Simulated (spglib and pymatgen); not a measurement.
```cif
data_Ca3PSb
_chemical_formula_sum 'Ca3 Sb1 P1'
_space_group_name_H-M_alt 'Pm-3m'
_space_group_IT_number 221
_space_group_name_Hall '-P 4 2 3'
_cell_length_a 5.38244
_cell_length_b 5.38244
_cell_length_c 5.38244
_cell_angle_alpha 90.000
_cell_angle_beta 90.000
_cell_angle_gamma 90.000
loop_
_atom_site_label
_atom_site_type_symbol
_atom_site_symmetry_multiplicity
_atom_site_Wyckoff_symbol
_atom_site_fract_x
_atom_site_fract_y
_atom_site_fract_z
_atom_site_occupancy
Ca1 Ca 3 c 0.00000 0.50000 0.50000 1
Sb1 Sb 1 a 0.00000 0.00000 0.00000 1
P1 P 1 b 0.50000 0.50000 0.50000 1
```

Problem. Which lines does a powder of this crystal give with neutron radiation (λ = 1.5401 Å)?

Solution. Simulated powder pattern, neutron, λ = 1.5401 Å (kinematic, ideal powder, no thermal factors, coherent scattering alone; the 30 strongest lines at most, above 1 %, up to 2θ = 90°):

```json
[
 {"2θ (°)": "16.45", "d (Å)": "5.382", "I/Imax (%)": "11", "hkl": "(100)"},
 {"2θ (°)": "23.35", "d (Å)": "3.806", "I/Imax (%)": "22", "hkl": "(110)"},
 {"2θ (°)": "28.69", "d (Å)": "3.108", "I/Imax (%)": "58", "hkl": "(111)"},
 {"2θ (°)": "33.25", "d (Å)": "2.691", "I/Imax (%)": "95", "hkl": "(200)"},
 {"2θ (°)": "37.31", "d (Å)": "2.407", "I/Imax (%)": "9.1", "hkl": "(210)"},
 {"2θ (°)": "41.03", "d (Å)": "2.197", "I/Imax (%)": "15", "hkl": "(211)"},
 {"2θ (°)": "47.74", "d (Å)": "1.903", "I/Imax (%)": "100", "hkl": "(220)"},
 {"2θ (°)": "50.83", "d (Å)": "1.794", "I/Imax (%)": "6.6", "hkl": "(221)+(300)"},
 {"2θ (°)": "53.80", "d (Å)": "1.702", "I/Imax (%)": "9.6", "hkl": "(310)"},
 {"2θ (°)": "56.65", "d (Å)": "1.623", "I/Imax (%)": "52", "hkl": "(311)"},
 {"2θ (°)": "59.42", "d (Å)": "1.554", "I/Imax (%)": "47", "hkl": "(222)"},
 {"2θ (°)": "62.11", "d (Å)": "1.493", "I/Imax (%)": "3.9", "hkl": "(320)"},
 {"2θ (°)": "64.73", "d (Å)": "1.439", "I/Imax (%)": "14", "hkl": "(321)"},
 {"2θ (°)": "69.82", "d (Å)": "1.346", "I/Imax (%)": "28", "hkl": "(400)"},
 {"2θ (°)": "72.30", "d (Å)": "1.305", "I/Imax (%)": "6.3", "hkl": "(410)+(322)"},
 {"2θ (°)": "74.74", "d (Å)": "1.269", "I/Imax (%)": "9.0", "hkl": "(411)+(330)"},
 {"2θ (°)": "77.16", "d (Å)": "1.235", "I/Imax (%)": "34", "hkl": "(331)"},
 {"2θ (°)": "79.56", "d (Å)": "1.204", "I/Imax (%)": "95", "hkl": "(420)"},
 {"2θ (°)": "81.93", "d (Å)": "1.175", "I/Imax (%)": "5.4", "hkl": "(421)"},
 {"2θ (°)": "84.30", "d (Å)": "1.148", "I/Imax (%)": "5.3", "hkl": "(332)"},
 {"2θ (°)": "89.00", "d (Å)": "1.099", "I/Imax (%)": "85", "hkl": "(422)"}
]
```

Structure: Materials Project mp-1013550, relaxed with DFT. Worked out with spglib and pymatgen to 0.01 Å.
